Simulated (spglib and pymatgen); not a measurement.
Space group R-3m, hexagonal axes (No. 166); a = b = 4.216 Å, c = 23.176 Å, α = β = 90.00°, γ = 120.00°

```tsv
atom	site	symmetry	x	y	z
Gd	3b	-3m	0.0000	0.0000	0.5000
Tl	3a	-3m	0.0000	0.0000	0.0000
Se	6c	3m	0.0000	0.0000	0.2353
```

Question: With the formal charges Gd +3, Tl +1, Se -2, give the electrostatic site potentials and the Ewald energy per formula unit.

Answer: Ewald energy -73.25 eV per GdTlSe2 (-7067 kJ/mol). Potentials: Gd (3b) -22.51 V, Tl (3a) -10.05 V, Se (6c) 17.23 V (zero of potential: the cell average). This is the point-charge term alone, without repulsion, polarisation or covalency.

Coordinates from mp-569393 of the Materials Project (computed, not measured). (spglib and pymatgen; tolerance 0.01 Å.)
